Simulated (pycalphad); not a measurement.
Computed with pycalphad from the COST 507 light-alloy database (1999), at 1 atm. No gas phase is included, though pure Al would boil below 3050 K. The database dates from 1999; later assessments differ in places, in temperatures and in the compounds included. Diffusion is slow at the low end, where real alloys seldom reach equilibrium.

Problem. How does the equilibrium phase assembly of Ta-3.107Al (wt.%) change on cooling from 3050 K to 500 K?

Solution. 
```csv
T (K),phases above,phases below
2939.4,liquid,bcc + liquid
2270.5,bcc + liquid,bcc + SIGMA
```
Changes were sought between steps of 50 K, so a narrower field can be missed.

Database names, with the compositions (at.%) that they take in these runs: SIGMA: Ta 72 Al 27.
